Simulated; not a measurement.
DFT, PBE, plane waves, the program's default PAW files: Al(100) slab of 4 layers, 2x2, O adatom, atoms displaced (Al16O), unrelaxed, 17 atoms. Basis and mesh were picked for this test and aren't claimed converged.

```yaml
cell: 5.73, 5.73, 17.68 Å; 90, 90, 90°
distance_to_the_nearest_atom: 2.07 to 2.83 Å
task: single point
k mesh: 4×4×1
hamiltonian.xc: pbe
kind_of_files: paw
scf.occupations.method: fermi_dirac
scf.occupations.width: 0.05 eV
scf.initial_density.chi_scale: 0.1
output.forces: true
binding of workers (--pin): off
k-point pools (--kpoint-pools): 1
memory maximum (--max-ram): 8GiB
accuracy: medium (default)
basis.precision: auto (default)
basis.xc_grid: 2 (default)
scf.eigensolver.kind: auto (default)
scf.convergence.dr2_threshold: 1e-07 (default)
scf.lower_state_search: light (default)
k-points after symmetry: 10
bands_at_the_start: 44
electrons: 54
plane waves at Γ: 11351
cutoff (eV): 420
FFT grid: 40×40×120
symmetry_operations: 1
```

Settings of this run: scf.mixing.algorithm = broyden, scf.mixing.preconditioner = kerker, scf.algorithm = auto; 4 threads.

| iteration | dr2 (eV) | Hψ |
|---|---|---|
| 1 | 9.34e2 | 3061 |
| 2 | 1.12e2 | 3628 |
| 3 | 2.03e2 | 2895 |
| 4 | 2.04e1 | 2030 |
| 5 | 1.42e1 | 1553 |
| 6 | 2.72e0 | 940 |
| 7 | 4.81e0 | 604 |
| 8 | 1.96e0 | 495 |
| 9 | 7.31e-1 | 631 |
| 10 | 3.67e-1 | 650 |
| 11 | 8.40e-1 | 767 |
| 12 | 1.78e-1 | 965 |
| 13 | 6.28e-2 | 748 |
| 14 | 4.48e-2 | 555 |
| 15 | 2.08e-2 | 497 |
| 16 | 1.21e-2 | 607 |
| 17 | 1.36e-2 | 589 |
| 18 | 1.35e-3 | 414 |
| 19 | 2.09e-3 | 729 |
| 20 | 5.70e-4 | 691 |
| 21 | 1.36e-4 | 679 |
| 22 | 5.94e-5 | 689 |
| 23 | 3.55e-6 | 556 |
| 24 | 7.75e-7 | 744 |
| 25 | 1.27e-6 | 563 |
| 26 | 1.70e-7 | 599 |
| 27 | 1.34e-7 | 3707 |
| 28 | 6.92e-8 | 1527 |

It converged after 28 SCF iterations.

**Question.** The cycle is slow. Which setting should be changed?

**Answer.** This is not unique; one that fits is scf.mixing.preconditioner = auto (default) (15 SCF iterations), all else kept. The other changes of this size gave: scf.mixing.preconditioner = none (19); scf.mixing.q_tf = 0.5 1/Å (19); scf.mixing.algorithm = auto (default) (23); scf.mixing.q_tf = 1.5 1/Å (23). With more settings changed, the fewest of all runs of this system: scf.mixing.algorithm = auto (default), scf.mixing.preconditioner = auto (default), scf.algorithm = direct_min (9). In that run the program took: scf.mixing.preconditioner LDOS, scf.eigensolver.kind band_cg, --slots 4. The change moves the result by: energy under 0.001 meV/atom, forces (largest component) 0.12 meV/Å. Counts are of single runs.

Keys are those of the program.
